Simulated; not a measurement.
# Bethe-Salpeter calculation for CaMoO4 (I4_1/a)

Wanted: the optical gap of CaMoO4 (I4_1/a), as against its quasiparticle gap.

Main program and level: unnamed code; G0W0 and the Bethe-Salpeter equation on LDA, plane waves, PAW.

**Experimental background.**

- Gap 4.5 ± 0.05 eV: direct optical gap from absorption edge; optical absorption; bulk crystal (thin platelet cleaved from flux-grown single crystal) (“The high-pressure behavior of CaMoO4”, 2017, arxiv:1709.09825).

Report form: the programs' logs are mostly left out.

## Step 1: The structure

It takes space group I4_1/a (No. 88, tetragonal). The conventional cell has a = 5.224 Å, b = 5.224 Å, c = 11.428 Å, α = 90.00°, β = 90.00°, γ = 90.00°. Nearest to Ca lie 8 O at 2.44 to 2.47 Å. Nearest to Mo lie 4 O at 1.77 Å. Nearest to O lie 1 Mo at 1.77 Å and 2 Ca at 2.44 to 2.47 Å. Farther neighbours and most contacts between anions are not listed.

The cell and positions come from the Crystallography Open Database and are kept as given unless a step says otherwise.

## Step 2: G0W0 for the gap opening

G0W0 replaces the xc potential by the self-energy, built once from these orbitals. Only a window of levels is corrected, while the sums run over the empty bands that the input names. This step takes hard PAW files.

This step: G0W0 on LDA, plane waves, PAW.

Input file input.yaml:

```yaml
crystal:
  lattice:
    - [-2.6118, 2.6118, 5.71425]
    - [2.6118, -2.6118, 5.71425]
    - [2.6118, 2.6118, -5.71425]
  atoms:
    - { symbol: Ca, position: [0.75, 0.25, 0.5] }
    - { symbol: Ca, position: [0.0, 0.0, 0.0] }
    - { symbol: Mo, position: [0.25, 0.75, 0.5] }
    - { symbol: Mo, position: [0.5, 0.5, 0.0] }
    - { symbol: O, position: [0.57776, 0.98246, 0.89142] }
    - { symbol: O, position: [0.73246, 0.34104, 0.9047] }
    - { symbol: O, position: [0.09104, 0.68634, 0.10858] }
    - { symbol: O, position: [0.43634, 0.82776, 0.0953] }
    - { symbol: O, position: [0.17224, 0.26754, 0.60858] }
    - { symbol: O, position: [0.01754, 0.90896, 0.5953] }
    - { symbol: O, position: [0.65896, 0.56366, 0.39142] }
    - { symbol: O, position: [0.31366, 0.42224, 0.4047] }
kpoints:
  mp_grid: { grid: [6, 6, 6] }
hamiltonian:
  xc: lda
  pseudopotentials: { kind: paw, source: dft }
scf:
  occupations: { method: fixed }
gw:
  n_empty_bands: 524
  ecut_chi: 130.0
  qp_bands: [v4, c4]
  qp_kpoints: band_edges
  screening: { model: contour_deformation }
```

Command:

```bash
$ dft run input.yaml --threads 16 --pin off --max-ram 82944MiB --backend cuda --events-out ev --progress --plain --runs-dir out --devices 1 --max-vram 78GiB
```

Run time: 6 min. Hardware: 1 × NVIDIA GB200 (shared by 2 runs) with 16 threads of Arm Neoverse V2, shared host; peak memory 6.8 GiB.

This step gave:

```yaml
bands_summed: 572
rpa_eps_infinity_on_this_mesh_eigenvalues: 3.859, 3.859, 3.897
plane_waves_in_the_screening_matrix: 551
q_points_in_the_mesh: 216
g0w0_gap_on_the_mesh: 5.492 eV
k_of_the_valence_top: 0, 0, 0
k_of_the_conduction_bottom: 0, 0, 0
starting_gap_on_the_mesh: 3.412 eV
z_at_the_valence_top: 0.7406
z_at_the_conduction_bottom: 0.7816
least_direct_g0w0_gap_on_the_computed_points: 5.492 eV
```

The gap on the mesh goes from 3.41 eV to 5.49 eV, a correction of +2.08 eV. Between the two edge states, bare exchange in place of the xc potential would open the gap by 10.90 eV, and correlation takes back 8.82 eV.

The least gap on the mesh changes by +2.080 eV; this is taken as a rigid shift (scissors) of the empty bands in the next step. The G0W0 run used hard PAW files, the next step default PAW.

## Step 3: The Bethe-Salpeter equation

Light makes an electron and a hole together. The Bethe-Salpeter equation adds their screened attraction and their exchange, in a window of bands around the gap. The screening is rebuilt for this mesh, statically, with 253 empty bands and 150 eV, which need not match the G0W0 run that gave the shift.

This step: Bethe-Salpeter equation with static RPA screening on LDA, plane waves, PAW.

input.yaml, the sections that differ from step 2:

```yaml
kpoints:
  mp_grid: { grid: [8, 8, 8] }
hamiltonian:
  xc: lda
gw:
  n_empty_bands: 253
  ecut_chi: 150
  qp_bands: [v1, c1]
  qp_kpoints: []
  bse:
    transition_bands: [v7, c8]
    qp_source: scissors
    spin: both
    broadening: 0.15
    e_max: 9
    de: 0.1
    n_excitons: 12
    scissors: 2.08
# crystal, scf: as in step 2
```

It took 4.9 min on 1 × NVIDIA GB200 (shared by 2 runs) with 16 threads; peak memory 12 GiB; 37 min of CPU time.

bse_excitons_triplet.tsv:

```text
# bse excitons: channel = triplet (dark — its exciton energies are the physical product), n_excitons = 12 (ranked ascending in energy_ev)
# transition_bands = [42, 56] (1-based inclusive; [v7, c8]), kernel dimension D = 28790 (at most N_k N_v N_c = 512 x 8 x 9), memory of the matrices that symmetry leaves = 2486938048 bytes
# qp_source = scissors, shift_ev = 2.080000
# broadening_ev = 0.150000
# hamiltonian = full (excitation and de-excitation coupled)
# exchange_cutoff = none
# solver = dense
# direct_gap_ev = 5.493451
# matrix_asymmetry = 6.829800e-18
# rank	energy_ev	weight_ang2	binding_ev
1	4.227772	0.000000e0	1.265679
2	4.238248	0.000000e0	1.255203
3	4.238248	0.000000e0	1.255203
4	4.325557	0.000000e0	1.167893
5	4.407594	7.602854e1	1.085857
6	4.407594	7.602854e1	1.085857
7	4.408197	0.000000e0	1.085253
8	4.422106	1.633738e2	1.071345
9	4.538017	0.000000e0	0.955433
10	4.538017	0.000000e0	0.955433
11	4.616197	0.000000e0	0.877254
12	4.645167	6.571292e1	0.848283
```

Numbers from this step:

```yaml
rpa_eps_infinity_on_this_mesh_eigenvalues: 3.850, 3.850, 3.888
lowest_singlet_exciton: 4.371 eV
binding_of_the_lowest_state_below_the_direct_gap: 1.123 eV
first_strong_exciton_over_a_fiftieth_of_the_strongest_listed: 4.624 eV
direct_gap_of_the_transition_levels: 5.493 eV
transitions_in_the_window: 28790
lowest_triplet_exciton: 4.228 eV
triplet_binding: 1.266 eV
```

The lowest singlet stands at 4.371 eV, 1.123 eV under the least direct gap on its mesh.

Singlet. Exciton lines, with heights relative to the strongest:

| position (eV) | lines merged | label | weight, relative |
| --- | --- | --- | --- |
| 4.371 | 1 | binding 1.123 eV | 0.0 |
| 4.427 | 2 | binding 1.067 eV | 0.0 |
| 4.482 | 1 | binding 1.012 eV | 0.0 |
| 4.624 | 2 | binding 0.870 eV | 6.3 |
| 4.764 | 1 | binding 0.730 eV | 0.0 |
| 4.770 | 1 | binding 0.724 eV | 100 |
| 4.827 | 2 | binding 0.666 eV | 0.0 |
| 4.951 | 2 | binding 0.543 eV | 3.2 |

Labels count from the least direct gap. A state built on deeper or higher bands can be bound though it lies near or above that gap.

The ε₂ has structure finer than the step of the table below, so its rows give means over 0.5 eV, whole bins alone (the curve runs from 0 to 9 eV). Peaks (eV: height): BSE xx=yy 5.60: 1.63, 8.60: 3.13; BSE zz 5.40: 2.25, 6.90: 2.31, 7.50: 2.20, 8.70: 2.56; no interaction, no local fields xx=yy 6.70: 5.94, 8.30: 2.42; no interaction, no local fields zz 6.40: 5.59, 8.40: 2.69.

Lorentzian half-width 0.15 eV; transition window only. Limits: finite bands, cutoff and mesh; no spin-orbit coupling. Table of ε₂ by photon energy; means over each step:

| photon energy (eV) | BSE xx=yy | BSE zz | no interaction, no local fields xx=yy | no interaction, no local fields zz |
| --- | --- | --- | --- | --- |
| 0.5 | 0.00244 | 0.00306 | 0.00310 | 0.00297 |
| 1.0 | 0.00506 | 0.00641 | 0.00641 | 0.00613 |
| 1.5 | 0.00811 | 0.0104 | 0.0102 | 0.00973 |
| 2.0 | 0.0119 | 0.0156 | 0.0147 | 0.0141 |
| 2.5 | 0.0170 | 0.0231 | 0.0206 | 0.0196 |
| 3.0 | 0.0246 | 0.0353 | 0.0286 | 0.0273 |
| 3.5 | 0.0372 | 0.0591 | 0.0403 | 0.0384 |
| 4.0 | 0.0637 | 0.126 | 0.0591 | 0.0562 |
| 4.5 | 0.159 | 0.664 | 0.0932 | 0.0883 |
| 5.0 | 0.698 | 1.45 | 0.169 | 0.158 |
| 5.5 | 1.49 | 1.88 | 0.444 | 0.395 |
| 6.0 | 1.44 | 1.27 | 2.37 | 2.22 |
| 6.5 | 1.31 | 1.22 | 5.48 | 5.27 |
| 7.0 | 1.58 | 1.88 | 4.37 | 4.21 |
| 7.5 | 2.20 | 2.06 | 2.13 | 1.91 |
| 8.0 | 2.33 | 2.07 | 2.10 | 1.91 |
| 8.5 | 2.90 | 2.01 | 2.25 | 2.50 |

Lorentzian half-width 0.15 eV; transition window only. Table of ε₁ by photon energy:

| photon energy (eV) | BSE xx=yy | BSE zz | no interaction, no local fields xx=yy | no interaction, no local fields zz |
| --- | --- | --- | --- | --- |
| 0.0 | 1.75 | 1.80 | 1.99 | 1.95 |
| 0.5 | 1.75 | 1.80 | 1.99 | 1.96 |
| 1.0 | 1.76 | 1.82 | 2.01 | 1.97 |
| 1.5 | 1.79 | 1.85 | 2.04 | 2.00 |
| 2.0 | 1.82 | 1.89 | 2.08 | 2.04 |
| 2.5 | 1.87 | 1.95 | 2.14 | 2.09 |
| 3.0 | 1.93 | 2.05 | 2.22 | 2.17 |
| 3.5 | 2.03 | 2.19 | 2.33 | 2.28 |
| 4.0 | 2.19 | 2.46 | 2.49 | 2.43 |
| 4.5 | 2.47 | 3.10 | 2.73 | 2.66 |
| 5.0 | 3.06 | 2.57 | 3.13 | 3.04 |
| 5.5 | 2.48 | 1.45 | 3.92 | 3.78 |
| 6.0 | 1.84 | 1.47 | 5.67 | 5.54 |
| 6.5 | 2.02 | 1.87 | 3.14 | 2.53 |
| 7.0 | 2.16 | 1.12 | -0.705 | -0.338 |
| 7.5 | 1.62 | 1.24 | -0.691 | -0.598 |
| 8.0 | 1.25 | 0.533 | 0.433 | 0.729 |
| 8.5 | 0.449 | 0.532 | -0.542 | -0.380 |
| 9.0 | -1.55 | -1.16 | -1.24 | -1.30 |

## Step 4: What came out

```
direct gap of the transition levels                            : 5.493 eV
lowest singlet exciton                                         : 4.371 eV
binding of the lowest state below the direct gap               : 1.123 eV
first strong exciton (over a fiftieth of the strongest listed) : 4.624 eV
lowest triplet exciton                                         : 4.228 eV
BSE settings                                                   : 8×8×8 mesh, bands v7 to c8, scissors 2.08 eV, screening to 150 eV, broadening 0.15 eV
known limits                                                   : not at the basis limit; no spin-orbit coupling
```

The lowest singlet lies at 4.371 eV, 1.123 eV below the direct gap of 5.493 eV; it is dark (under 2 % of the strongest listed), and the first strong state is at 4.624 eV. The lowest triplet lies 143 meV below the lowest singlet, which need not be its partner. Averaged over the axes and within the window, the tallest peak of ε₂ lies at 6.6 eV without the electron-hole interaction and at 8.7 eV with it (not always the same feature), and its height goes from 5.7 to 2.9; the share of the area under ε₂ that lies below the direct gap goes from 3 % (broadening alone) to 14 %. One cell of this mesh carries a screened Coulomb term of about 0.25 eV (Madelung constant of a cube times e² over ε∞ and the supercell's size, a rough estimate for this lattice), and the binding is 4.6 times that, so the term does not set it; only a second mesh can show it settled. The first bright state at 4.62 eV stands beside the measured 4.5 ± 0.05 eV (direct, 2017). A rigid shift treats all transitions alike. In the G0W0 table the openings from the upper filled bands to the empty bands at the same k run from +2.08 to +2.21 eV (median +2.15), where the shift is +2.08 eV, so peaks stand off by such differences. Screening is static and electronic alone, with no phonons, and the spectrum holds only transitions inside the band window. The many-body steps are scalar-relativistic: spin-orbit coupling is not in them.

[Paths, hosts, dates, memory and timing lines, banners, echoed tables and standing remarks are left out of the program output.]

[Logs are printed without paths, hosts, clocks, repeated set-up lines and the standing remarks that a program may print on its own settings, such as how far it seeks lower states.]

[Runs of the session that timed out or met a known fault of the program may be left out.]

[Cells called generated may have been cut or substituted from an entry of the Crystallography Open Database or the Materials Project.]

[Hosts, paths, dates, database ids (printed as entryN), source tags and the programs' standing remarks are cut or masked in the printed files.]
